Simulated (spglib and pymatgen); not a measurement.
An unreduced description of a crystal follows.

```
NdTlPd
1.0
   -3.68012     1.97538     6.74367
    3.72766    -0.85389     6.94967
    8.80003     0.79403    -0.09558
Nd Pd Tl
3 3 3
Direct
  0.51903   0.82868   0.75094
  0.71327   0.23156   0.75094
  0.11615   0.42580   0.75094
  0.28281   0.99535   0.25094
  0.11615   0.82868   0.75094
  0.94948   0.66202   0.25094
  0.35201   0.32868   0.25094
  0.61615   0.59282   0.25094
  0.88029   0.06454   0.25094
```

Q: Determine the space group and list the independent atoms.

A: Hexagonal, point group -6m2, Pearson symbol hP9; the primitive cell holds 9 atoms. Sites, in one of the equivalent choices of origin:

Space group P-62m (No. 189); a = b = 7.9324 Å, c = 3.8933 Å, α = β = 90.00°, γ = 120.00°

```json
[
 {"atom": "Nd", "site": "3g", "symmetry": "m2m", "x": "0.4029", "y": "0.4029", "z": "0.5000"},
 {"atom": "Tl", "site": "3f", "symmetry": "m2m", "x": "0.0000", "y": "0.2641", "z": "0.0000"},
 {"atom": "Pd", "site": "2c", "symmetry": "-6..", "x": "0.3333", "y": "0.6667", "z": "0.0000"},
 {"atom": "Pd", "site": "1b", "symmetry": "-62m", "x": "0.0000", "y": "0.0000", "z": "0.5000"}
]
```

Structure: Materials Project mp-30799, relaxed with DFT. (spglib and pymatgen; tolerance 0.01 Å.)
